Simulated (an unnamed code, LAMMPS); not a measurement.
# Which site? a vacancy of Sc in glassy 75Sc2O3-25SiO2 (mol %) (72 atoms), part 2 of 3

At which site of glassy 75Sc2O3-25SiO2 (mol %) (72 atoms) does a vacancy of Sc cost least, and what about the site decides it?

unnamed code; Kohn-Sham DFT, PBE, PAW (set soft_1), plane waves.

The cell: 24 Sc, 4 Si and 44 O. The quench rate of 5 K/ps far exceeds what a furnace or splat quench reaches. The starting topology of bonds comes from the classical model. Only the Γ point is sampled, in a cell whose shortest periodic width is 10 Å.

So far. Step 2 (Single point at the start): The r.m.s. force at the start is 1.0 eV/Å. Step 3 (Relaxation): The relaxation converged after 8 steps, 4.75 eV below its start, with a largest force component of 0.035 eV/Å.

### Step 4. Single point at the relaxed geometry

The electronic structure is read at the final geometry, in a run of its own.

input.yaml

```yaml
crystal:
  lattice:
    - [9.73579, 0.0, 0.0]
    - [0.0, 9.73579, 0.0]
    - [0.0, 0.0, 9.73579]
  atoms:
    - { symbol: Sc, position: [0.30207, 0.62524, 0.13071] }
    - { symbol: Sc, position: [0.84082, 0.9496, 0.98473] }
    - { symbol: Sc, position: [0.83807, 0.67517, 0.43] }
    - { symbol: Sc, position: [0.04304, 0.19721, 0.04522] }
    - { symbol: Sc, position: [0.65555, 0.36547, 0.38778] }
    - { symbol: Sc, position: [0.31516, 0.9916, 0.14583] }
    [... 60 atom lines left out ...]
    - { symbol: O, position: [0.98455, 0.20395, 0.45034] }
    - { symbol: O, position: [0.00433, 0.97334, 0.59411] }
    - { symbol: O, position: [0.42026, 0.79842, 0.19885] }
    - { symbol: O, position: [0.09144, 0.72143, 0.16684] }
    - { symbol: O, position: [0.48702, 0.62023, 0.00184] }
    - { symbol: O, position: [0.4491, 0.1046, 0.26471] }
kpoints:
  mp_grid: { grid: [1, 1, 1] }
hamiltonian:
  xc: pbe
  pseudopotentials: { kind: paw, paw: { folder: soft_1 } }
scf:
  occupations: { method: fixed }
output:
  forces: true
  stress: true
  populations: true
  dos:
    method: { smearing: { sigma: 0.1 } }
    de: 0.1
    projected: { site_lists: { O: [O], Sc: [Sc], Si: [Si] } }
  eigenvalues: true
  write_density: true
  write_potential: true
  volumetric_format: npy
```

Run with:

```sh
> dft run input.yaml --threads 4 --pin off --max-ram 8192MiB --backend cpu --events-out ev --progress --plain --runs-dir out
```

Numbers of over 12 decimals in the logs are rounded to 6 here.

Output:

```text
[...]
Crystal: 72 atoms, lattice volume = 922.813 Å³
Basis set: ecut = 420 eV, 17941 PW (Γ), exchange–correlation on 144×144×144 points (8 copies of the dense FFT grid, shifted against one another)
Bands: 344, of which v1, the nominal top of the filled ones, is band 272 counted from 1 (271 counted from 0)
Symmetry: 1 space group operations
[...]
k-points: 1
[...]
SCF iter   1: F=—  HF=-78915.661903 eV  |F-HF|=—  |Δ(HF+E_count)|=         —  Δρ=6.12e-2  dr2=7.55e1  ethr=3.10e-3  ⟨swp⟩=3.0  Hψ=1106  notcnv=0  defer=66
[...]
SCF iter  14: F=-78898.042140 eV  HF=-78898.042140 eV  |F-HF|=1.87e-8  |Δ(HF+E_count)|=   1.15e-7  Δρ=2.45e-6  dr2=7.62e-8  ethr=1.84e-11  ⟨swp⟩=21.0  Hψ=3058  notcnv=0
SCF 1 converged in 14 iterations: F = -78898.042140 eV  dr2 = 7.62e-8
[...]
SCF converged after 14 iterations
Free energy (F): -78898.042140 eV
[...]
Internal energy: -78898.042140 eV  (E = F + TS)
E sigma→0 (E₀):  -78898.042140 eV
Fermi energy:    6.792600 eV
[...]
--- Forces (eV/Å), atoms counted from 1 ---
  atom   1  Sc     0.00096330    -0.02226996     0.01167183
  atom   2  Sc     0.01758084    -0.03559194     0.00171843
  atom   3  Sc     0.00097854    -0.00680738    -0.00049198
  atom   4  Sc     0.00962793    -0.00481591     0.01510449
  atom   5  Sc     0.00613111    -0.00738331     0.01464658
  atom   6  Sc    -0.00426009     0.00805683    -0.00257194
  atom   7  Sc     0.01746462     0.00914670     0.00718340
  atom   8  Sc    -0.00692016    -0.00876357     0.02831033
  atom   9  Sc    -0.00457668     0.01965183    -0.01182647
  atom  10  Sc    -0.01545806     0.00091438     0.00543705
  atom  11  Sc    -0.02118414    -0.01774159    -0.00389790
  atom  12  Sc    -0.01799434     0.01372780     0.00427064
  atom  13  Sc     0.02818703    -0.00540447     0.01978879
  atom  14  Sc     0.00141682    -0.00618055    -0.01228462
[...]
atom  71  O      0.00619483     0.00616918    -0.00198475
  atom  72  O      0.01408001    -0.00134457    -0.01370137
  max |Σ_I F_I| component: 9.45e-5 eV/Å
--- Stress (GPa, compression-positive) ---
       -1.906379       1.178198       1.651448
        1.178198      -1.429660      -2.092007
        1.651448      -2.092007      -0.279012
  P = ⅓ Tr σ = -1.2050 GPa (-12.050 kbar)
--- Band table (eV) ---
[...]
--- Löwdin populations: 72 sites ---
  site symbol       q [e]
     0     Sc      9.8120
     1     Sc      9.9031
     2     Sc      9.7650
[...]
71      O      6.7134
  spilling = 0.004622 (of n_electrons = 544.000000)
```

Elapsed: 15 s, on 4 threads of Arm Neoverse V2, shared host; peak memory 1.2 GiB.

Numbers from this run:

```
free energy                                      : -78898.0421 eV
free energy per atom                             : -1095.8061 eV/atom
SCF cycles                                       : 14
pressure                                         : -1.205 GPa
r.m.s. force component                           : 0.01353 eV/Å
longest force                                    : 0.05221 eV/Å
Fermi energy                                     : 6.793 eV
gap (highest filled to lowest empty level) : 3.699 eV
spilling of the projection                       : 0.004622
```

Löwdin charges by element and coordination (they lack the spilled electrons, 0.035 e an atom on average):

```
element  coordination  atoms  mean charge (e)  spread   least    most
      O           all     44           -0.719  0.0382  -0.796  -0.615
      O             2      1           -0.748       0  -0.748  -0.748
      O             3     24           -0.721  0.0481  -0.796  -0.615
      O             4     18           -0.713  0.0195  -0.747  -0.671
      O             5      1           -0.736       0  -0.736  -0.736
     Sc           all     24             1.16  0.0413    1.09    1.25
     Sc             4      1             1.16       0    1.16    1.16
     Sc             5      9             1.17  0.0457    1.10    1.25
     Sc             6     12             1.16  0.0362    1.09    1.22
     Sc             7      2             1.17   0.048    1.12    1.22
     Si           all      4             1.55  0.0147    1.53    1.56
```

Density of states as counts of states in windows of 1 eV (from the Fermi level), total and the larger projections:

| from (eV) | to (eV) | total | O p | Sc d |
| --- | --- | --- | --- | --- |
| -10 | -7 | 0.0 | 0.0 | 0.0 |
| -7 | -6 | 8.0 | 5.0 | 0.4 |
| -6 | -5 | 0.0 | 0.0 | 0.0 |
| -5 | -4 | 23.8 | 17.6 | 2.0 |
| -4 | -3 | 40.0 | 31.0 | 6.2 |
| -3 | -2 | 71.5 | 57.2 | 11.2 |
| -2 | -1 | 72.7 | 62.2 | 8.2 |
| -1 | 0 | 46.3 | 42.4 | 2.8 |
| 0 | 1 | 1.7 | 1.5 | 0.1 |
| 1 | 3 | 0.0 | 0.0 | 0.0 |
| 3 | 4 | 7.6 | 0.5 | 6.5 |
| 4 | 5 | 60.4 | 4.5 | 52.1 |

With fixed occupations the program's Fermi level is the highest filled level; weight inside the gap is the broadening of levels at its edges.

Between -26 and -10 eV lie 124 more states.

The stored curve holds about 388 of the 544 electrons; the rest, give or take the few that broadening carries across the Fermi level, lie in deeper levels below its range.

The levels nearest the highest filled one (over half full), pooled over k-points and spins:

| level less the highest filled one (eV) | occupation |
| --- | --- |
| -0.441 | 2 |
| -0.382 | 2 |
| -0.181 | 2 |
| -0.0623 | 2 |
| -0.0386 | 2 |
| 0 | 2 |
| 3.70 | 0 |
| 3.88 | 0 |
| 3.92 | 0 |
| 4.02 | 0 |
| 4.07 | 0 |
| 4.09 | 0 |

Valence density in the bc plane at fractional x = 0.004, with atoms of Sc and Si and O within 0.2 Å of it. It is the smooth field of the valence electrons, not physical close to the nuclei.

Ten even steps from '0' (0.0 e/Å³) to '9' (7.8 e/Å³), each cell a mean:
```
000001000168410279610000000
000000000022100034201231000
000000000000000000001341000
000000000000000110000110000
000000000000002541000000000
000000000000003641013310000
000000000000001210038940000
000023100000000000038940001
310023100000000000013310035
510001000000000000000000159
310000000000000002310000025
000012100000000015741000001
000037510000000013530000000
000026520000000001100000000
000012110000000000000000000
000000000000000000000000000
000000000000000000000000000
000000001000000000000000000
000000011000000000000000000
100000011000000000000000012
620000000000000000000000137
620023200000000000000000038
200147510011100023100000012
000035310157310279610000000
```
Columns run along b (9.7 Å), rows up along c (9.7 Å). Atoms in or near the plane, at fractional coordinates: Sc at (0.63, 0.99), Sc at (0.77, 0.70), Si at (0.34, 0.36), O at (0.67, 0.50), O at (0.41, 0.98), O at (0.98, 0.11), O at (0.20, 0.45), O at (0.97, 0.59).

Electrostatic potential energy in the bc plane at fractional x = 0.004, with atoms of Sc and Si and O within 0.2 Å of it. With pseudopotentials it is smooth inside the atoms' cores, unlike the true potential.

Ten even steps from '_' (-35 eV) to '@' (13 eV), each cell a mean:
```
@@@@%%##**==++##%%**..__::####--______==%%%%@@@@@@@@@@
@@@@@@%%%%%%%%@@@@@@++==##@@%%++::..::**##==--##@@@@@@
@@@@@@@@@@@@@@@@@@@@@@@@@@@@@@%%##**##%%##--::**@@@@@@
@@@@@@@@@@@@@@@@@@@@@@@@@@@@%%**##%%@@@@%%****%%@@@@@@
@@@@@@@@@@@@@@@@@@@@@@@@@@@@==..::##%%%%####%%@@@@@@@@
@@@@@@%%%%%%%%@@@@@@@@@@@@%%--..::####++::::==##@@@@@@
@@@@%%##++++**%%@@@@@@@@@@@@##++**%%**..____..++%%@@@@
@@@@%%++::::==##@@@@@@@@@@@@@@@@@@%%**..____..**%%@@%%
--%%%%++::::==##@@@@@@@@@@@@@@@@@@@@##++::::==##%%==::
..**%%##++++**%%@@@@@@@@@@@@@@@@@@@@%%%%####%%@@##..__
--%%@@%%%%%%%%@@@@@@@@@@@@@@@@@@@@++--**%%@@@@@@%%==::
%%@@@@@@##++**%%@@@@@@@@@@@@@@@@##..__::%%@@@@@@@@@@%%
@@@@@@%%--__..++%%%%%%%%@@@@@@@@%%--..==@@@@@@@@@@@@@@
@@@@@@@@==....====--==##%%@@@@@@@@%%##%%@@@@@@@@@@@@@@
@@@@@@@@%%**++==::--::==%%@@@@@@@@@@@@@@@@@@@@@@@@@@@@
@@@@@@@@@@@@%%==::==::--%%@@@@@@@@@@@@@@@@@@%%%%%%%%@@
@@@@@@@@@@@@@@**--::::**%%@@@@@@@@@@@@@@@@%%**==++##%%
@@@@@@@@@@@@@@%%##**##%%@@@@@@@@@@@@@@@@%%**::....==%%
@@@@@@@@@@@@@@##**%%@@@@@@@@@@@@@@@@@@@@%%**..::..==%%
**@@@@@@@@@@@@%%%%@@@@@@@@@@@@@@@@@@@@@@%%##==::--++==
..++@@%%##**##%%@@@@@@@@@@@@@@@@@@@@@@@@@@%%%%####--__
..++%%**--..::**%%@@@@@@@@@@@@%%####%%%%@@@@@@@@%%--__
++%%%%++______==##@@##**%%@@%%**--::--**%%@@@@@@@@%%++
@@@@%%++..__..++%%**..__--%%##--______==%%@@@@@@@@@@@@
```
Columns run along b (9.7 Å; values clipped at the 3rd and 97th percentile), rows up along c (9.7 Å). Atoms in or near the plane, at fractional coordinates: Sc at (0.63, 0.99), Sc at (0.77, 0.70), Si at (0.34, 0.36), O at (0.67, 0.50), O at (0.41, 0.98), O at (0.98, 0.11), O at (0.20, 0.45), O at (0.97, 0.59).

The highest filled and lowest empty levels differ by 3.70 eV (at Γ alone); a semilocal functional tends to put such gaps too low. In a disordered cell it changes from sample to sample, and tail or defect levels can set it. Mean Löwdin charges: O -0.72, Sc +1.16, Si +1.55 e (they miss 0.46 % of the electrons, so they add up to more than the cell's charge). The largest share in the top eV of filled states is O p (92 % of the projected weight), and in the lowest eV of empty states Sc d (88 % of the projected weight).

(Continued in part 3 of 3.)

[Logs are printed without paths, hosts, clocks, repeated set-up lines and the standing remarks that a program may print on its own settings, such as how far it seeks lower states.]

[Hosts, paths, dates, database ids (printed as entryN), source tags and the programs' standing remarks are cut or masked in the printed files.]
